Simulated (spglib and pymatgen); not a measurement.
SrPd2 structure problem

The cell below is in an arbitrary setting: basis, origin, orientation and order of atoms are not standard.

```
SrPd2
1.0
    3.93562     3.93562     7.87125
    7.87125     0.00000     0.00000
    3.93562     3.93562     0.00000
Pd Sr
8 4
Direct
  0.50144   0.68611   0.38725
  0.75144   0.93611   0.63725
  0.00144   0.18611   0.88725
  0.50144   0.68611   0.88725
  0.25144   0.93611   0.63725
  0.25144   0.43611   0.13725
  0.75144   0.43611   0.13725
  0.00144   0.18611   0.38725
  0.12644   0.68611   0.51225
  0.37644   0.18611   0.76225
  0.87644   0.68611   0.26225
  0.62644   0.18611   0.01225
```

Question: What is the symmetry of this crystal? Give space group, standard cell and sites.

Answer: Cubic, point group m-3m, Pearson symbol cF24, cubic Laves (MgCu2 type) structure; the primitive cell holds 6 atoms. Sites, in one of the equivalent choices of origin:

Space group Fd-3m, origin choice 1 (No. 227); a = b = c = 7.8712 Å, α = β = γ = 90.00°

```json
[
 {"atom": "Sr", "site": "8b", "symmetry": "-43m", "x": "0.5000", "y": "0.5000", "z": "0.5000"},
 {"atom": "Pd", "site": "16c", "symmetry": ".-3m", "x": "0.1250", "y": "0.1250", "z": "0.1250"}
]
```

Coordinates from mp-1558 of the Materials Project (computed, not measured). Analysis: spglib and pymatgen, 0.01 Å.
